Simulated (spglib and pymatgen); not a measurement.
Space group Pmna (No. 53); a = 5.242 Å, b = 4.243 Å, c = 4.253 Å, α = β = γ = 90.00°

```
atom  site  symmetry       x       y       z
----  ----  --------  ------  ------  ------
Cu      2b     2/m..  0.0000  0.0000  0.5000
Pt      2d     2/m..  0.5000  0.5000  0.5000
O       4g       .2.  0.2500  0.7645  0.2500
```

**Question.** How many optical modes are there at Γ, of which symmetry, and which show in IR and Raman spectra?

**Answer.** Point group mmm, 8 atoms in the primitive cell, 24 modes. Γ = Ag + 2B1g + B2g + 2B3g + 3Au + 6B1u + 5B2u + 4B3u. Acoustic: B1u + B2u + B3u. IR active: 5B1u + 4B2u + 3B3u. Raman active: Ag + 2B1g + B2g + 2B3g. Silent: 3Au. (Labels as in phonopy's character tables, standard setting.)

**Question.** State what symmetry allows for the dielectric, piezoelectric and elastic tensors.

**Answer.** 
```
Item                                                                                    Value
------------------------  -------------------------------------------------------------------
Point group                                                                               mmm
Centre of inversion                                                                       yes
Chiral (Sohncke) group                                                                     no
Spontaneous polarisation                                                            forbidden
Dielectric tensor                                       3 independent; non-zero ε11, ε22, ε33
Piezoelectric tensor                                                                 all zero
Elastic tensor            9 independent; non-zero C11, C12, C13, C22, C23, C33, C44, C55, C66
```

(Cartesian frame: a along x, b in the xy plane; Voigt indices.)

The structure is the DFT-relaxed one (GGA, GGA+U or r2SCAN) of Materials Project entry mp-997098. Analysis: spglib and pymatgen, 0.01 Å.
